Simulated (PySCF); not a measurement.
Gas-phase reaction: 3 MoO3 + 3 Cl2 ⇌ 3 MoO2Cl2 + O3

Computed with PySCF and rigid-rotor harmonic-oscillator thermochemistry at 1 bar. S°(298 K) at PBE0/def2-TZVP differs from the NASA 1993 table for MoO3 (+7 J/mol/K); whether the harmonic model or the table's entry is off was not settled. † marks an energy on the PBE0/def2-TZVP geometry and frequencies; other levels use their own. MP2 and CCSD(T) freeze the core. All species are closed-shell singlets. Mo: scalar-relativistic def2 core potential, no spin-orbit coupling. MP2 isn't extrapolated to the basis-set limit; its ΔH°(298 K) is -812.1 kJ in def2-SVP and -747.9 kJ in def2-TZVPP. CCSD(T) isn't extrapolated to the basis-set limit; its ΔH°(298 K) is -777.2 kJ in def2-SVP and -713.7 kJ in def2-TZVPP. The harmonic model lacks anharmonicity and excited electronic states, which grow with temperature; levels with a mode under 35 cm⁻¹ are left out. Strong static correlation: MoO3, O3. Soft modes under 120 cm⁻¹ make the harmonic entropy rough for MoO2Cl2. Warning, large T1 diagnostic: MoO2Cl2, MoO3, O3 (CCSD(T)/def2-SVP†, CCSD(T)/def2-TZVPP†).

```csv
level,"ΔE electronic, kJ","ΔH°(298 K), kJ","ΔS°(298 K), J/K","ΔG°(800 K), kJ"
CCSD(T)/def2-SVP†,-788,-777,-267,-568
CCSD(T)/def2-TZVPP†,-725,-714,-267,-504
MP2/def2-SVP†,-823,-812,-267,-603
MP2/def2-TZVPP†,-759,-748,-267,-539
PBE0/def2-TZVP,-727,-716,-267,-507
r2SCAN/def2-TZVP†,-772,-761,-267,-552
ωB97X-V/def2-TZVP†,-734,-723,-267,-514
```
ΔH° is lowest at MP2/def2-SVP† and highest at CCSD(T)/def2-TZVPP†. No reference value is set beside these.
